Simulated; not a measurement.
Input and output of a relaxation of the atoms for BAs (R3m, 2 atoms in the cell).

Computed with PBE, PAW files (plane waves).

The change in words: one atom moved by 0.15 angstrom; relax: default → atoms; relax.f_tol: default → 0.05 eV/Å. Reference geometry:
```yaml
crystal:
  lattice:
    - [0.00000, 2.38283, 2.38283]
    - [2.38283, 0.00000, 2.38283]
    - [2.38283, 2.38283, 0.00000]
  atoms:
    - { symbol: B, position: [0.00000, 0.00000, 0.00000] }
    - { symbol: As, position: [0.25000, 0.25000, 0.25000] }
```

Reference input (self-consistent single point, DFT, PBE, plane waves, PAW files): basis.ecutwfc = 420 eV; kpoints.mp_grid.grid = 9 9 9; hamiltonian.xc = pbe; hamiltonian.pseudopotentials = {kind: paw} (the program's default PAW files); scf.occupations.method = fermi_dirac; scf.occupations.width = 0.02 eV. This run's input differs from it in these lines:

```diff
@@ -7,3 +7,3 @@
   atoms:
-    - { symbol: B, position: [0.000000, 0.000000, 0.000000] }
+    - { symbol: B, position: [0.018172, 0.018172, 0.018172] }
     - { symbol: As, position: [0.250000, 0.250000, 0.250000] }
@@ -18,2 +18,4 @@
   occupations: { method: fermi_dirac, width: 0.02 }
+relax:
+  f_tol: 0.05
 output:
```

The program printed (abridged):

```
   [... SCF lines of the steps left out ...]
relax step   1: F+E_penalty+E_count = -5011.88057267 eV  Δ(F+E_penalty+E_count) = +0.000e0 eV  max|allowed force component| = 1.836e0 eV/Å  Δτ_max = 0.0000 Å  (7 SCF iters, dr2 threshold 6.25e-5 eV, accepted)
relax step   2: F+E_penalty+E_count = -5012.06202627 eV  Δ(F+E_penalty+E_count) = -1.815e-1 eV  max|allowed force component| = 7.197e-1 eV/Å  Δτ_max = 0.0417 Å  (5 SCF iters, dr2 threshold 1.00e-4 eV, accepted)
relax step   3: F+E_penalty+E_count = -5012.10216334 eV  Δ(F+E_penalty+E_count) = -4.014e-2 eV  max|allowed force component| = 1.834e-3 eV/Å  Δτ_max = 0.0332 Å  (4 SCF iters, dr2 threshold 3.24e-5 eV, accepted)
relax step   4: F+E_penalty+E_count = -5012.10216336 eV  Δ(F+E_penalty+E_count) = -1.948e-8 eV  max|allowed force component| = 1.863e-3 eV/Å  Δτ_max = 0.0000 Å  (2 SCF iters, accepted)
the relaxation is at rest under the 6 symmetry operations that the run kept from its start: a minimum is not shown …
Stability not checked: this state was not tested for a lower state beside it, because too few of the mixer's solves of this state at the end of the SCF gave a …
Free energy (F): -5012.102163 eV
Internal energy: -5012.102163 eV  (E = F + TS)
E sigma→0 (E₀):  -5012.102163 eV
Fermi energy:    11.417910 eV
--- Forces (eV/Å), atoms counted from 1 ---
  atom   1  B     -0.00188902    -0.00188902    -0.00188902
  atom   2  As     0.00183725     0.00183725     0.00183725
   [... lines left out ...]
--- Relaxed structure (4 steps of the walk, 4 accepted, 0 SCFs on fresh bases) ---
  F+E_penalty+E_count = -5012.10216336 eV   max|allowed force component| = 1.863e-3 eV/Å
  atoms:
    - { symbol: B, position: [0.009097813425397878, 0.009097813425397878, 0.009097813425397878] }
    - { symbol: As, position: [0.25907418657460207, 0.25907418657460207, 0.25907418657460207] }
```

The run converged. 

Summary of the result:
```
Item                                                     Result
------------------------------------------------  -------------
Free energy E − TS (on the zero of these files)   -5012.1022 eV
Top of the valence band (on the code's own zero)       10.81 eV
Gap on the k-point mesh                                 1.23 eV
Pressure                                               3.80 GPa
Largest force (vector length)                        0.003 eV/Å
Relaxation steps                                              4
```

The starting cell has typed, rounded lattice constants, without a prior relaxation at this level. Its lattice was rescaled by up to half a per cent. For this run, on top of that: one atom moved by 0.15 angstrom. The relaxation keeps the symmetry of its start, so its end need not be a minimum. The program's pressure includes its estimate of the finite-basis (Pulay) stress.

Keys are those of the program.
